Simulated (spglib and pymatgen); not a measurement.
Space group R-3m, hexagonal axes (No. 166); a = b = 3.884 Å, c = 19.501 Å, α = β = 90.00°, γ = 120.00°

| atom | site | symmetry | x | y | z |
|---|---|---|---|---|---|
| Sm | 3a | -3m | 0.0000 | 0.0000 | 0.0000 |
| Tm | 3b | -3m | 0.0000 | 0.0000 | 0.5000 |
| S | 6c | 3m | 0.0000 | 0.0000 | 0.2441 |

Question: Describe the stacking of atomic layers parallel to (110) and the surface mesh of an ideal cut.

Answer: Surface mesh 6.727 Å × 6.876 Å, angle 109.0°, area 43.73 Å². The stacking repeats (up to a lateral shift) every 1.942 Å. Layers (atoms within 0.1 Å grouped), per mesh:

| layer | height (Å) | atoms | gap to next (Å) |
|---|---|---|---|
| 1 | 0.00 | S2 Sm Tm | 1.94 |

Coordinates from mp-1218978 of the Materials Project (computed, not measured). Worked out with spglib and pymatgen to 0.01 Å.
